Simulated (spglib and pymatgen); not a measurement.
Simulated powder pattern, Fe Kα, λ = 1.93735 Å (kinematic, ideal powder, no thermal factors, no anomalous dispersion; the 14 strongest lines at most, above 1 %, up to 2θ = 90°):

```tsv
2θ (°)	I/Imax (%)
32.65	97
41.04	40
42.56	100
44.02	63
46.87	30
52.14	58
59.43	48
64.03	9.2
69.48	26
71.65	25
75.81	40
78.92	27
78.93	12
89.02	17
```

Task: Pick the candidate that matches the pattern.
A) TbMnSi, P4/nmm, origin choice 1 (No. 129), a = b = 3.9082 Å, c = 7.3076 Å, α = β = γ = 90.00°
B) Tb(SiRu)2, I4/mmm (No. 139), a = b = 4.1682 Å, c = 9.5504 Å, α = β = γ = 90.00°
C) Tb(MnAl2)4, I4/mmm (No. 139), a = b = 8.7887 Å, c = 5.1509 Å, α = β = γ = 90.00°
D) Tm(MnSi)2, I4/mmm (No. 139), a = b = 3.8445 Å, c = 10.4034 Å, α = β = γ = 90.00°

Result: A, TbMnSi, P4/nmm, origin choice 1 (No. 129), a = b = 3.9082 Å, c = 7.3076 Å, α = β = γ = 90.00°

Other candidates: Tb(SiRu)2, DFT-relaxed, Materials Project mp-3678; Tm(MnSi)2, DFT-relaxed, Materials Project mp-1207007; Tb(MnAl2)4, DFT-relaxed, Materials Project mp-1104796.

The structure is the DFT-relaxed one (GGA, GGA+U or r2SCAN) of Materials Project entry mp-20822. By spglib and pymatgen, symprec 0.01 Å.
